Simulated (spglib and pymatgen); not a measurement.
Space group Pbam (No. 55); a = 5.780 Å, b = 11.207 Å, c = 3.243 Å, α = β = γ = 90.00°

| atom | site | symmetry | x | y | z |
|---|---|---|---|---|---|
| Sc | 4g | ..m | 0.1270 | 0.1504 | 0.0000 |
| Ni | 4g | ..m | 0.1345 | 0.4116 | 0.0000 |
| B | 4h | ..m | 0.2888 | 0.3135 | 0.5000 |
| B | 4h | ..m | 0.3657 | 0.4676 | 0.5000 |
| B | 4h | ..m | 0.3842 | 0.0488 | 0.5000 |
| B | 4h | ..m | 0.4792 | 0.1937 | 0.5000 |

**Question.** Expand the sites to the full conventional cell.

**Answer.** 24 atoms, in fractional coordinates:

```csv
atom,x,y,z
Sc,0.1270,0.1504,0.0000
Sc,0.3730,0.6504,0.0000
Sc,0.6270,0.3496,0.0000
Sc,0.8730,0.8496,0.0000
Ni,0.1345,0.4116,0.0000
Ni,0.3655,0.9116,0.0000
Ni,0.6345,0.0884,0.0000
Ni,0.8655,0.5884,0.0000
B,0.2112,0.8135,0.5000
B,0.2888,0.3135,0.5000
B,0.7112,0.6865,0.5000
B,0.7888,0.1865,0.5000
B,0.1343,0.9676,0.5000
B,0.3657,0.4676,0.5000
B,0.6343,0.5324,0.5000
B,0.8657,0.0324,0.5000
B,0.1158,0.5488,0.5000
B,0.3842,0.0488,0.5000
B,0.6158,0.9512,0.5000
B,0.8842,0.4512,0.5000
B,0.0208,0.6937,0.5000
B,0.4792,0.1937,0.5000
B,0.5208,0.8063,0.5000
B,0.9792,0.3063,0.5000
```

Structure: Materials Project mp-21081, relaxed with DFT. By spglib and pymatgen, symprec 0.01 Å.
